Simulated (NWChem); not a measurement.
Molecule: C₂H₄BFO₂; SMILES C(=O)B(O)CF

```xyz
10

O     -0.7514    -2.2625     0.0000
C      0.3140    -1.6848     0.0000
B      0.3918    -0.0832     0.0000
O      1.5971     0.5039     0.0000
C     -0.9095     0.8086     0.0000
F     -0.5377     2.1485     0.0000
H      1.2714    -2.2761     0.0000
H      1.4986     1.4692     0.0000
H     -1.5410     0.6064    -0.8837
H     -1.5410     0.6064     0.8837
```
Atoms are numbered in this order, from 1.

Program: NWChem. Medium grid unless said otherwise, to which SCAN and Minnesota functionals are sensitive. Geometry: optimised at PBE0/def2-SVP. Hybrids' shares of exact exchange are those that their runs print; pure functionals count as 0. The functionals differ in more than this share.

```
row                     share of exact exchange  orbital gap (eV)
----------------------  -----------------------  ----------------
PBE/def2-TZVP                              0.00              2.29
BLYP/def2-TZVP                             0.00              2.38
B3LYP/def2-TZVP                            0.20          withheld
PW6B95/def2-TZVP                           0.28              5.21
M06-2X/def2-TZVP                           0.54              7.64
Hartree-Fock/def2-TZVP                     1.00             12.97
```

Task: Fit a straight line of the last column on the one before it, predict the withheld value, and compare with the run.

Result: 
1. Means of the 5 shown rows: x = 0.364, y = 6.098. Slope Σ(x − x̄)(y − ȳ)/Σ(x − x̄)² = 7.456/0.7075 = 10.54; intercept 2.261.
2. The shown rows scatter about the line by 0.168 (root mean square); the largest residual is -0.31, at M06-2X/def2-TZVP.
3. At x = 0.20 (B3LYP/def2-TZVP; inside the shown range) the line gives 4.37.
4. The run gives 4.51, +0.14 from the line, 0.8 times the scatter.
